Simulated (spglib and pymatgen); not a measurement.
Bi₂O₃: a form to analyse

Space group P31c (No. 159); a = b = 7.7609 Å, c = 6.0483 Å, α = β = 90.00°, γ = 120.00°

```tsv
atom	site	symmetry	x	y	z
Bi	6c	1	0.3449	0.1475	0.2601
Bi	2b	3..	0.3333	0.6667	0.2534
O	6c	1	0.0773	0.4959	0.4580
O	6c	1	0.1344	0.2517	0.1398
```

With the formal charges Bi +3, O -2, give the electrostatic site potentials and the Ewald energy per formula unit.

Ewald energy -148.62 eV per Bi2O3 (-14340 kJ/mol). Potentials: Bi (6c) -30.01 V, Bi (2b) -28.40 V, O (6c at 0.077, 0.496, 0.458) 21.12 V, O (6c at 0.134, 0.252, 0.140) 18.74 V (zero of potential: the cell average). This is the point-charge term alone, without repulsion, polarisation or covalency.

Coordinates from mp-1105780 of the Materials Project (computed, not measured). Worked out with spglib and pymatgen to 0.01 Å.
